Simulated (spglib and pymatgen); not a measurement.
Space group P-6m2 (No. 187); a = 3.2731 Å, b = 3.2731 Å, c = 28.8913 Å, α = 90.00°, β = 90.00°, γ = 120.00°

| atom | site | symmetry | x | y | z |
|---|---|---|---|---|---|
| Mo | 2g | 3m. | 0.0000 | 0.0000 | 0.2696 |
| Mo | 1d | -6m2 | 0.3333 | 0.6667 | 0.5000 |
| Se | 2h | 3m. | 0.3333 | 0.6667 | 0.2119 |
| Se | 2h | 3m. | 0.3333 | 0.6667 | 0.3274 |
| S | 2g | 3m. | 0.0000 | 0.0000 | 0.4472 |

### Question
How many optical modes are there at Γ, of which symmetry, and which show in IR and Raman spectra?

### Answer
Point group -6m2, 9 atoms in the primitive cell, 27 modes. Γ = 4A1' + 5E' + 5A2'' + 4E''. Acoustic: E' + A2''. IR active: 4E' + 4A2''. Raman active: 4A1' + 4E' + 4E''. Silent: none. (Labels as in phonopy's character tables, standard setting.)

The structure is the DFT-relaxed one (GGA, GGA+U or r2SCAN) of Materials Project entry mp-1025819. Analysis: spglib and pymatgen, 0.01 Å.
